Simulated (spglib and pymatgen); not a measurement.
# Sm(MnAl2)4: one structure

Space group I4/mmm (No. 139); a = 8.833 Å, b = 8.833 Å, c = 4.952 Å, α = 90.00°, β = 90.00°, γ = 90.00°

```csv
atom,site,symmetry,x,y,z
Sm,2a,4/mmm,0.0000,0.0000,0.0000
Mn,8f,..2/m,0.2500,0.2500,0.2500
Al,8j,m2m.,0.0000,0.2202,0.5000
Al,8i,m2m.,0.0000,0.3428,0.0000
```

**Question.** Which reflections appear in the electron diffraction pattern down [210]?

**Answer.** one of each Friedel pair, out to 0.81 1/Å (kinematic intensities, thin crystal, no double diffraction; above 0.5 % of the strongest):

```csv
hkl,g (1/Å),d (Å),I (%)
1 -2 1,0.324,3.088,14
1 -2 -1,0.324,3.088,14
002,0.404,2.476,35
2 -4 0,0.506,1.975,34
2 -4 2,0.648,1.544,33
2 -4 -2,0.648,1.544,33
1 -2 3,0.657,1.523,4.6
1 -2 -3,0.657,1.523,4.6
3 -6 1,0.786,1.273,26
3 -6 -1,0.786,1.273,26
004,0.808,1.238,100
```

Coordinates from mp-972569 of the Materials Project (computed, not measured). Analysis: spglib and pymatgen, 0.01 Å.
